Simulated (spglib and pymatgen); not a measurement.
```cif
data_Eu8In4
_chemical_formula_sum 'Eu8 In4'
_space_group_name_H-M_alt 'Pnma'
_space_group_IT_number 62
_space_group_name_Hall '-P 2ac 2n'
_cell_length_a 7.18240
_cell_length_b 5.57531
_cell_length_c 10.27877
_cell_angle_alpha 90.000
_cell_angle_beta 90.000
_cell_angle_gamma 90.000
loop_
_atom_site_label
_atom_site_type_symbol
_atom_site_symmetry_multiplicity
_atom_site_Wyckoff_symbol
_atom_site_fract_x
_atom_site_fract_y
_atom_site_fract_z
_atom_site_occupancy
Eu1 Eu 4 c 0.03775 0.25000 0.29802 1
Eu2 Eu 4 c 0.18013 0.25000 0.93451 1
In1 In 4 c 0.21270 0.25000 0.61250 1
```

Problem. What layers does a cut along (010) meet, and what is the surface unit cell?

Solution. Surface mesh 7.182 Å × 10.279 Å, angle 90.0°, area 73.83 Å². The stacking repeats (up to a lateral shift) every 5.575 Å. Layers (atoms within 0.1 Å grouped), per mesh:

```csv
layer,height (Å),atoms,gap to next (Å)
1,0.00,Eu4 In2,2.79
2,2.79,Eu4 In2,2.79
```

The structure is the DFT-relaxed one (GGA, GGA+U or r2SCAN) of Materials Project entry mp-1095519. Analysis: spglib and pymatgen, 0.01 Å.
